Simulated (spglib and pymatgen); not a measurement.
Film: Rb2CoF6, I4/mmm (No. 139), a = b = 5.8798 Å, c = 8.5558 Å, α = β = γ = 90.00°.

Substrate: InP, F-43m (No. 216), a = b = c = 5.9039 Å, α = β = γ = 90.00°; face (111).

Task: Find a small coincidence cell for low-index faces of Rb2CoF6 on InP (111), and its misfit.

Result: One answer among several that fit: lattice matching after Zur and McGill, cells up to 250 Å², about 3 % in length and 1 % in angle, strain as put on the film; geometry alone, chemistry at the interface ignored.

| film face | film meshes | substrate meshes | area (Å²) | side 1 (Å) | side 2 (Å) | angle (°) | strain 1 (%) | strain 2 (%) |
|---|---|---|---|---|---|---|---|---|
| (001) | 7 | 16 | 241.5 | 8.35 | 29.22 | 81.8 | +0.4 | -0.6 |
| (100) | none | – | – | – | – | – | – | – |
| (110) | 5 | 12 | 181.1 | 8.35 | 22.09 | 79.1 | +0.4 | +1.4 |
| (101) | none | – | – | – | – | – | – | – |

InP: The structure is the DFT-relaxed one (GGA, GGA+U or r2SCAN) of Materials Project entry mp-20351.

The structure is the DFT-relaxed one (GGA, GGA+U or r2SCAN) of Materials Project entry mp-560878. Analysis: spglib and pymatgen, 0.01 Å.
